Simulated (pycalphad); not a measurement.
Computed with pycalphad from the COST 507 light-alloy database (1999), at 1 atm. The data set is of 1999 and partly superseded.

Problem. How does the equilibrium phase assembly of Al-0.27Sn-0.48Zn (at.%) change on cooling from 827 °C to 87 °C?

Solution. 
```json
[
 {"T (°C)": "656.7", "phases above": "LIQUID", "phases below": "FCC_A1 + LIQUID"},
 {"T (°C)": "225.8", "phases above": "FCC_A1 + LIQUID", "phases below": "BCT_A5 + FCC_A1"}
]
```
Changes were sought between steps of 20 K, so a narrower field can be missed.

FCC_A1 is fcc; BCT_A5 is bct (Sn).
